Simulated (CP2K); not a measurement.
Several settings converged on Ge (R-3m, 2 atoms in the cell)

```
CELL_PARAMETERS angstrom
      4.02081     0.00000     0.00000
      2.01041     3.48213     0.00000
      2.01041     1.16071     3.28298
ATOMIC_POSITIONS crystal
  Ge 0.00508 0.00508 0.00508
  Ge 0.25000 0.25000 0.25000
```

Base method: PBE, GPW, DZVP-MOLOPT-SR-GTH basis, GTH-PBE potentials (GTH_POTENTIALS) in CP2K 2026.2.

Base settings: CUTOFF = 400 Ry; REL_CUTOFF = 50 Ry; SMEAR/METHOD = FERMI_DIRAC; ELECTRONIC_TEMPERATURE = 116.05 K; KPOINTS/SCHEME = MONKHORST-PACK 7 7 7; XC_FUNCTIONAL = PBE; Ge/BASIS_SET = DZVP-MOLOPT-SR-GTH; Ge/POTENTIAL = GTH-PBE-q4; METHOD = GPW; EPS_DEFAULT = 1e-10.

**The k-point mesh at a smearing width of 0.3 eV**

In this ladder: ELECTRONIC_TEMPERATURE = 3481.36 K. Moved along: GAMMA_CENTERED.

```csv
KPOINTS/SCHEME,free energy less the last step's (meV/atom),pressure (GPa),largest difference of a force vector from the last step's (eV/Å)
MONKHORST-PACK 4 4 4,108.72,4.62,0.048
MONKHORST-PACK 5 5 5,38.14,4.02,0.031
MONKHORST-PACK 6 6 6,14.27,3.80,0.021
MONKHORST-PACK 8 8 8,2.02,3.64,0.008
MONKHORST-PACK 9 9 9,0.73,3.62,0.005
MONKHORST-PACK 11 11 11,0.07,3.60,0.002
MONKHORST-PACK 13 13 13,0.00,3.59,0.000
MONKHORST-PACK 16 16 16,0.00,3.59,0.000
MONKHORST-PACK 20 20 20,0.00,3.59,0.000
```

Coarsest KPOINTS/SCHEME that holds the forces within 0.01 eV/Å of the last step, with all finer ones: MONKHORST-PACK 8 8 8; the step before is off by 0.021 eV/Å.

Coarsest KPOINTS/SCHEME that holds the free energy within 5 meV/atom of the last step, with all finer ones: MONKHORST-PACK 8 8 8; the step before is off by 14 meV/atom.

Coarsest KPOINTS/SCHEME that holds the pressure within 0.1 GPa of the last step, with all finer ones: MONKHORST-PACK 8 8 8; the step before is off by 0.21 GPa.

**The width of Methfessel-Paxton smearing**

In this ladder: SMEAR/METHOD = METHFESSEL_PAXTON; ELECTRONIC_TEMPERATURE = default; KPOINTS/SCHEME = MONKHORST-PACK 12 12 12; GAMMA_CENTERED = T.

Narrow widths need finer meshes than wide ones, so the last steps can hold mesh noise.

```tsv
SIGMA	free energy less the last step's (meV/atom)
0.5 eV	0.82
0.3 eV	0.02
0.2 eV	0.01
0.1 eV	0.03
0.05 eV	0.00
```

Widest SIGMA that holds the free energy within 0.5 meV/atom of the last step, with all finer ones: 0.3 eV; the step before is off by 0.82 meV/atom.

On the base run: the starting cell has typed, rounded lattice constants, without a prior relaxation at this level. Its lattice was rescaled by up to half a per cent. One atom was moved a little off its site on purpose. Values carry the incompleteness of an atom-centred basis. In the base run, with a pressure of about 3 GPa the cell is away from its equilibrium volume at this level.
